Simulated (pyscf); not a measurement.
Thermochemistry of product channels of SH• (SMILES [SH]) + H₂C=CH₂ (SMILES C=C) on the doublet surface, in kcal/mol, from CCSD(T)/def2-TZVPP + ΔMP2(QZVPP) energies (ideal gas, 1 atm, RRHO with modes under 100 cm⁻¹ raised to 100, one conformer, R ln 2 for rigid chiral ones). Single points on ωB97X-D3(BJ)/def2-SVP structures (PySCF, gas phase). Correlated levels are frozen-core, on RHF or UHF. ΔMP2 is the change of the MP2 total energy from the triple- to the quadruple-zeta basis.

```
products                                                       ΔE  ΔH(298 K)  ΔG(600 K)   ΔG(900 K)
-----------------------------------------------------  ----------  ---------  ---------  ----------
H₃C–CH₂–S• (SMILES CC[S])                                   -26.2      -22.6       -4.1  (withheld)
H₃C–CH•–SH (SMILES C[CH]S)                                  -17.0      -15.5       +1.0        +8.9
•H₂C–CH₂–SH (SMILES [CH2]CS)                           (withheld)       -8.9       +7.1       +14.6
H₂S (SMILES S) + •HC=CH₂ (SMILES [CH]=C)                    +23.0      +20.0      +15.8       +13.5
:HC–SH (SMILES [CH]S) [singlet] + CH₃• (SMILES [CH3])       +63.7      +60.6      +57.1  (withheld)
```

Question: Fill in the missing entries.

Answer: 
- H₃C–CH₂–S• (SMILES CC[S]), ΔG(900 K): +5.2
- •H₂C–CH₂–SH (SMILES [CH2]CS), ΔE: -10.1
- :HC–SH (SMILES [CH]S) [singlet] + CH₃• (SMILES [CH3]), ΔG(900 K): +55.0

The channel to H₃C–CH₂–S• turns unfavourable between 298 and 1200 K (ΔG from -13.5 kcal/mol to +14.3 kcal/mol). The channel to H₃C–CH•–SH turns unfavourable between 298 and 1200 K (ΔG from -7.3 kcal/mol to +16.5 kcal/mol).

These are energies of the channels, which say nothing of barriers. :HC–SH [singlet] lies 44.2 kcal/mol over its isomer H₂C=S, and others may lie lower still (electronic energy, ωB97M-D3(BJ)). The CCSD(T) − MP2 part came from the unnamed code, without density fitting, on the same reference. A UHF reference is spin-contaminated (<S²> up to 0.96), which harms MP2 most. Left out: orbital degeneracy and the spin-orbit lowering of SH.
